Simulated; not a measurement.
# Mg on Ag(100): change of the work function, part 5 of 5

How does Mg on the hollow site change the work function of Ag(100) as the layer fills?

Plane-wave DFT, PBE, built-in PAW (the session's first sound run).

So far, work function, upper face (eV): step 2 (the clean slab, PBE) 4.20; step 6 (adsorbate added, k-mesh 10×10×1, coverage 1 ML, PBE) 3.91; step 8 (the 0.25 ML cell at another level of theory, functional RPBE) 3.28; step 9 (the 0.25 ML cell at another level of theory, functional PBEsol) 3.37; step 10 (the 0.25 ML cell at another level of theory, functional LDA) 3.53.

## Step 13: Varying the input

System of this step: Ag(100). The cell holds 4 atoms: 4 Ag. Cell: a = 2.892 Å, b = 2.892 Å, c = 24.135 Å, α = 90.0°, β = 90.0°, γ = 90.0°. Vacuum lies along c.

Another changed input: it repeats the earlier run at 0 ML with scf.occupations.method from fermi_dirac to cold, scf.occupations.width from 0.1 to 0.05 and scf.convergence.dr2_threshold from 1e-08 to 1e-09.

input.yaml

```yaml
crystal:
  lattice:
    - [2.8920667351, 0.0, 0.0]
    - [0.0, 2.8920667351, 0.0]
    - [0.0, 0.0, 24.135]
  atoms:
    - { symbol: Ag, position: [0.5, 0.5, 0.3729024239] }
    - { symbol: Ag, position: [0.0, 0.0, 0.4576341413] }
    - { symbol: Ag, position: [0.5, 0.5, 0.5423658587] }
    - { symbol: Ag, position: [0.0, 0.0, 0.6270975761] }
kpoints:
  mp_grid: { grid: [10, 10, 1] }
hamiltonian:
  xc: pbe
scf:
  occupations: { method: cold, width: 0.05 }
  convergence: { dr2_threshold: 1.0e-09 }
efield:
  axis: 3
  dipole_correction: true
  ramp_position: 0.97
  ramp_width: 0.06
relax:
  f_tol: 0.02
  max_steps: 60
  constraints: [{ sites: [0, 1] }]
output:
  write_potential: true
  write_density: true
  volumetric_format: npy
```

Run with:

```console
dft run input.yaml --threads 4 --pin off --max-ram 12288MiB --backend cpu --events-out ev --progress --plain --runs-dir out
```

Numbers of over 12 decimals in the logs are rounded to 6 here.

Output:

```text
[...]
Crystal: 4 atoms, lattice volume = 201.866 Å³
Basis set: ecut = 420 eV, 3917 PW (Γ), exchange–correlation on 40×40×324 points (8 copies of the dense FFT grid, shifted against one another)
Bands: 46, of which v1, the nominal top of the filled ones, is band 38 counted from 1 (37 counted from 0)
Symmetry: 8 space group operations
k-points: 21 of 100
[...]
SCF iter   1: F=—  HF=-30361.328985 eV  |F-HF|=—  |Δ(HF+E_count)|=         —  Δρ=1.03e-3  dr2=6.99e-3  ethr=1.77e-3  p=0.000 e·Å  D=3.97e-13 V/Å  ΔV_dip=-0.00 eV  dr2_dipole=9.12e-9  V_vac-E_F(+/−)=4.08/4.08 eV  ⟨swp⟩=7.9  Hψ=4106  notcnv=0  defer=10
[...]
SCF iter  10: F=-30361.332946 eV  HF=-30361.332946 eV  |F-HF|=3.57e-9  |Δ(HF+E_count)|=   6.94e-9  S|Δr|=    0.00e0  Δρ=6.36e-7  dr2=6.54e-10  ethr=1.32e-12  p=-0.000 e·Å  D=-4.69e-8 V/Å  ΔV_dip=0.00 eV  dr2_dipole=5.59e-15  V_vac-E_F(+/−)=4.18/4.18 eV  ⟨swp⟩=6.7  Hψ=5815  notcnv=0
SCF 1 converged in 10 iterations: F = -30361.332946 eV  dr2 = 6.54e-10
[...]
relax step   1: F+E_penalty+E_count = -30361.33294617 eV  Δ(F+E_penalty+E_count) = +0.000e0 eV  max|allowed force component| = 1.364e-1 eV/Å  Δτ_max = 0.0000 Å  (10 SCF iters, accepted)
[...]
SCF iter  10: F=-30361.339130 eV  HF=-30361.339130 eV  |F-HF|=1.62e-9  |Δ(HF+E_count)|=   4.91e-9  S|Δr|=    0.00e0  Δρ=5.00e-7  dr2=6.51e-10  ethr=1.32e-12  p=-0.001 e·Å  D=-7.96e-4 V/Å  ΔV_dip=0.02 eV  dr2_dipole=1.08e-10  V_vac-E_F(+/−)=4.25/4.23 eV  ⟨swp⟩=8.0  Hψ=5500  notcnv=0
SCF 2 converged in 10 iterations: F = -30361.339130 eV  dr2 = 6.51e-10
[...]
relax step   2: F+E_penalty+E_count = -30361.33913010 eV  Δ(F+E_penalty+E_count) = -6.184e-3 eV  max|allowed force component| = 1.011e-1 eV/Å  Δτ_max = 0.1808 Å  (10 SCF iters, accepted)
SCF iter   1: F=—  HF=-30361.346578 eV  |F-HF|=—  |Δ(HF+E_count)|=         —  Δρ=1.92e-3  dr2=8.54e-3  ethr=9.85e-5  p=-0.001 e·Å  D=-7.96e-4 V/Å  ΔV_dip=0.02 eV  dr2_dipole=4.74e-5  V_vac-E_F(+/−)=4.21/4.19 eV  ⟨swp⟩=5.1  Hψ=2675  notcnv=0  defer=65
[...]
SCF iter  10: F=-30361.344087 eV  HF=-30361.344087 eV  |F-HF|=6.00e-10  |Δ(HF+E_count)|=   1.50e-9  S|Δr|=    0.00e0  Δρ=3.19e-7  dr2=3.23e-10  ethr=1.32e-12  p=-0.001 e·Å  D=-5.10e-4 V/Å  ΔV_dip=0.01 eV  dr2_dipole=6.39e-11  V_vac-E_F(+/−)=4.23/4.21 eV  ⟨swp⟩=7.8  Hψ=5176  notcnv=0
SCF 3 converged in 10 iterations: F = -30361.344087 eV  dr2 = 3.23e-10
relax step   3: F+E_penalty+E_count = -30361.34408729 eV  Δ(F+E_penalty+E_count) = -4.957e-3 eV  max|allowed force component| = 1.097e-2 eV/Å  Δτ_max = 0.0807 Å  (10 SCF iters, accepted)
[...]
SCF converged after 10 iterations
Stability not checked: this state was not tested for a lower state beside it, because cold or Methfessel-Paxton smearing, or corrected tetrahedra, fill the levels in a way that the test cannot read (fill_not_monotonic; see scf.lower_state_search)
Free energy (F): -30361.344087 eV
[...]
Internal energy: -30361.344340 eV  (E = F + TS)
E sigma→0 (E₀):  -30361.344171 eV
Entropy (-TS):   0.000253 eV (0.063 meV/atom)
Fermi energy:    3.140902 eV
Step filling:    the computed levels leave a gap of 0.1061 eV = 2.1 smearing widths at the electron count; against every level under it full and every level over it empty, smearing changes F+E_penalty+E_count by +0.319 meV and its σ→0 estimate by +0.235 meV
Dipole field:    D = -0.000499 V/Å  (p = -0.000556 e·Å, saw-weighted, corrected)
Work function:   Φ+ = 4.2253 eV   Φ− = 4.2132 eV
[...]
--- Forces (eV/Å), atoms counted from 1 ---
  atom   1  Ag     0.00000000     0.00000000    -0.09873478
  atom   2  Ag    -0.00000000     0.00000000     0.07847560
  atom   3  Ag    -0.00000000     0.00000000     0.01096939
  atom   4  Ag     0.00000000     0.00000000     0.00928670
  max |Σ_I F_I| component: 3.10e-6 eV/Å
--- Band table (eV; the first three rows and the last of 21) ---
  k-point 0: bands = [... 34 lower, 0.0035, 0.0847, 0.1541, 0.1541, 0.3682, 2.8096, 4.3048, 7.1924, ... 4 higher]
  k-point 1: bands = [... 34 lower, -0.1313, -0.0919, 0.0262, 0.1789, 0.7738, 3.0958, 4.6916, 7.3758, ... 4 higher]
  k-point 2: bands = [... 34 lower, -0.2053, -0.1878, 0.0269, 0.1562, 1.4320, 3.8217, 5.6538, 7.8906, ... 4 higher]
  k-point 20: bands = [... 34 lower, 0.5257, 0.5457, 5.5379, 5.5379, 7.3934, 7.3934, 9.8013, 9.8013, ... 4 higher]
--- Relaxed structure (3 steps of the walk, 3 accepted, 0 SCFs on fresh bases) ---
  F+E_penalty+E_count = -30361.34408729 eV   max|allowed force component| = 1.097e-2 eV/Å
  atoms:
    - { symbol: Ag, position: [0.5, 0.5, 0.3729024239] }
    - { symbol: Ag, position: [0.0, 0.0, 0.4576341413] }
    - { symbol: Ag, position: [0.5, 0.5, 0.545248] }
    - { symbol: Ag, position: [0, 0.0, 0.631247] }
```

Elapsed: 15 s, on 4 threads of Intel Xeon Platinum 8175M at 2.50GHz (Skylake/Cascade Lake), shared host; peak memory 0.6 GiB; 56 s of CPU time.

Step by step:

| step | energy less that of the first step (eV) | largest force component (eV/Å) |
| --- | --- | --- |
| 1 | 0.0000 | 0.1364 |
| 2 | -0.0062 | 0.1011 |
| 3 | -0.0111 | 0.0110 |

Forces are held to the 8 operations that the run works with; a distortion that breaks them can't arise in this run.

The atoms that moved most (Å):

| atom | dx | dy | dz | length |
| --- | --- | --- | --- | --- |
| Ag4 | 0.000 | 0.000 | 0.100 | 0.100 |
| Ag3 | 0.000 | 0.000 | 0.070 | 0.070 |

The relaxed structure:

```cif
data_structure
_symmetry_space_group_name_H-M 'P 1'
_symmetry_Int_Tables_number 1
_cell_length_a 2.8921
_cell_length_b 2.8921
_cell_length_c 24.1350
_cell_angle_alpha 90.000
_cell_angle_beta 90.000
_cell_angle_gamma 90.000
_cell_volume 201.87
loop_
_atom_site_label
_atom_site_type_symbol
_atom_site_fract_x
_atom_site_fract_y
_atom_site_fract_z
_atom_site_occupancy
Ag1 Ag 0.50000 0.50000 0.37290 1
Ag2 Ag 0.00000 0.00000 0.45763 1
Ag3 Ag 0.50000 0.50000 0.54525 1
Ag4 Ag 0.00000 0.00000 0.63125 1
```

This step gave:

| Property | Result |
| --- | --- |
| energy at zero smearing | -30361.3442 eV |
| work function, upper face | 4.225 eV |
| dipole along the normal | -5.56e-4 e·Å |

| quantity | this run | earlier run | difference |
| --- | --- | --- | --- |
| work function, upper face (eV) | 4.225 | 4.204 | 0.021 |
| dipole along the normal (e·Å) | -5.56e-4 | -4.57e-4 | -9.9e-5 |

What moves beyond 0.01 in its unit (for the dipole 0.5 % and 5e-5 e·Å): work function, upper face (+0.0212 eV) and dipole along the normal (-9.9e-05 e·Å).

## Step 14: Summary of results

```yaml
work_function_of_the_clean_face: 4.20 eV
work_function_at_0p11_ml: 3.73 eV
work_function_at_0p25_ml: 3.36 eV
work_function_at_0p5_ml: 3.10 eV
work_function_at_1_ml: 3.91 eV
dipole_per_adsorbate_at_0p11_ml_positive_end_outwards: 1.02 D
```

Mg lowers the work function of Ag(100) at the lowest coverage, by 0.47 eV: the adsorbate layer has its positive end outwards. The dipole per adsorbate falls from 1.02 to 0.09 D as the layer fills. Neighbouring dipoles depolarise each other, and heights and bonding change with coverage too. The work function passes a minimum near 0.5 ML among the coverages run and rises again. The slab has 4 layers, at the tabulated experimental lattice constant, one starting site was run, and quantum-size effects of a slab this thin can reach one or two tenths of an eV.

[Logs are printed without paths, hosts, clocks, repeated set-up lines and the standing remarks that a program may print on its own settings, such as how far it seeks lower states.]

[Hosts, paths, dates, database ids (printed as entryN), source tags and the programs' standing remarks are cut or masked in the printed files.]

[Maps of the electrostatic potential energy from the program leave out the sawtooth potential of an applied field or a dipole correction, so their vacuum need not be flat; planar profiles and work functions include it.]
